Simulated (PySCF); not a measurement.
Gas-phase reaction: 2 GeI4 + Ge2H6 → 4 GeI2 + 3 H2

Computed with PySCF and rigid-rotor harmonic-oscillator thermochemistry at 1 bar. † marks an energy on the PBE0/def2-TZVP geometry and frequencies; other levels use their own. MP2 and CCSD(T) freeze the core. All species are closed-shell singlets. B3LYP is the form with VWN-RPA correlation. I: scalar-relativistic def2 core potential, no spin-orbit coupling. Ge: all electrons, no relativistic terms. MP2 isn't extrapolated to the basis-set limit; its ΔH°(298 K) is 308.6 kJ in def2-SVP and 331.2 kJ in def2-TZVPP. CCSD(T) isn't extrapolated to the basis-set limit. The harmonic model lacks anharmonicity and excited electronic states, which grow with temperature; levels with a mode under 35 cm⁻¹ are left out. Internal rotation in Ge2H6 is treated as a harmonic vibration of one conformer, which makes the entropy rough. Soft modes under 120 cm⁻¹ make the harmonic entropy rough for GeI4, GeI2.

```csv
level,"ΔE electronic, kJ","ΔH°(298 K), kJ","ΔS°(298 K), J/K","ΔG°(800 K), kJ"
B3LYP/def2-TZVP†,121,93,569,-362
BLYP/def2-TZVP†,26,-2,569,-457
CCSD(T)/def2-SVP†,277,249,569,-206
M06-2X/def2-TZVP†,232,204,569,-251
MP2/def2-SVP†,337,309,569,-147
MP2/def2-TZVPP†,359,331,569,-124
PBE/def2-SVP,181,154,566,-298
PBE0/def2-QZVP†,246,217,569,-238
PBE0/def2-SVP†,268,240,569,-215
r2SCAN/def2-TZVP†,250,222,569,-233
ωB97X-V/def2-TZVP†,325,297,569,-158
```
ΔH° is lowest at BLYP/def2-TZVP† and highest at MP2/def2-TZVPP†. No reference value is set beside these.
